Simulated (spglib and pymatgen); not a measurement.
Na$_{3}$LiWO$_{5}$ structure problem

Space group P-1 (No. 2); a = 5.719 Å, b = 6.109 Å, c = 7.674 Å, α = 76.51°, β = 71.50°, γ = 73.43°

```
atom  site  symmetry       x       y       z
----  ----  --------  ------  ------  ------
Na      2i         1  0.7025  0.0485  0.5964
Na      2i         1  0.3228  0.4462  0.3870
Na      2i         1  0.4803  0.2548  0.0105
Li      2i         1  0.8860  0.3599  0.1552
W       2i         1  0.1014  0.1596  0.7967
O       2i         1  0.0121  0.2283  0.5726
O       2i         1  0.1507  0.0526  0.0724
O       2i         1  0.1551  0.5786  0.1068
O       2i         1  0.3537  0.3343  0.7278
O       2i         1  0.6497  0.1206  0.2739
```

### Question
Which lines does a powder of this crystal give with Cu Kα radiation (λ = 1.54184 Å)?

### Answer
Simulated powder pattern, Cu Kα, λ = 1.54184 Å (kinematic, ideal powder, no thermal factors, no anomalous dispersion; the 30 strongest lines at most, above 1 %, up to 2θ = 90°):

```
2θ (°)  d (Å)  I/Imax (%)       hkl
------  -----  ----------  --------
12.31   7.188          19     (001)
15.32   5.782          47     (010)
16.79   5.279          58     (100)
17.97   4.935          55     (101)
18.12   4.897         100     (011)
19.53   4.545          86     (111)
21.18   4.195          38  (0 -1 1)
24.77   3.594          24     (002)
25.32   3.518          44  (1 -1 0)
25.94   3.435          14     (112)
27.03   3.299          45  (1 1 -1)
29.18   3.060          12  (-1 1 1)
31.30   2.858          17  (0 -1 2)
31.70   2.823          12     (120)
32.85   2.727          27     (201)
33.74   2.657          25  (-1 0 2)
34.06   2.632          23     (122)
34.14   2.626          17  (1 -1 2)
34.63   2.591          16     (212)
35.23   2.547          21  (0 -2 1)
36.79   2.443          56     (103)
38.34   2.348          12     (013)
40.66   2.219          45     (220)
40.75   2.214          45  (-1 2 1)
54.59   1.681          16     (323)
55.84   1.646          15     (024)
56.27   1.635          14  (2 -2 2)
57.14   1.612          14  (-3 0 1)
57.36   1.606          14  (1 2 -3)
60.68   1.526          13     (141)
```

The structure is the DFT-relaxed one (GGA, GGA+U or r2SCAN) of Materials Project entry mp-557309. By spglib and pymatgen, symprec 0.01 Å.
